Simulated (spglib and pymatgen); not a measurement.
```yaml
crystal:
  lattice:
    - [6.50261, 0.00000, 0.00000]
    - [0.00000, 3.87755, 0.00000]
    - [0.00000, 0.00000, 7.28609]
  atoms:
    - { symbol: Zr, position: [0.48803, 0.25000, 0.81188] }
    - { symbol: Zr, position: [0.51197, 0.75000, 0.18812] }
    - { symbol: Zr, position: [0.01197, 0.75000, 0.31188] }
    - { symbol: Zr, position: [0.98803, 0.25000, 0.68812] }
    - { symbol: Ni, position: [0.83440, 0.25000, 0.07471] }
    - { symbol: Ni, position: [0.16560, 0.75000, 0.92529] }
    - { symbol: Ni, position: [0.66560, 0.75000, 0.57471] }
    - { symbol: Ni, position: [0.33440, 0.25000, 0.42529] }
    - { symbol: As, position: [0.71627, 0.25000, 0.39554] }
    - { symbol: As, position: [0.28373, 0.75000, 0.60446] }
    - { symbol: As, position: [0.78373, 0.75000, 0.89554] }
    - { symbol: As, position: [0.21627, 0.25000, 0.10446] }
```

### Question
Give the reciprocal lattice vectors (with 2π) and the volume of the Brillouin zone.

### Answer
rows in 1/Å:
```
0.9663  0.0000  0.0000
0.0000  1.6204  0.0000
0.0000  0.0000  0.8624
```

Zone volume 1.350 Å⁻³.

### Question
How many irreducible k-points remain of a Γ-centred 6×10×6 mesh, with time reversal?

### Answer
96 of 360.

Coordinates from mp-1207428 of the Materials Project (computed, not measured). Worked out with spglib and pymatgen to 0.01 Å.
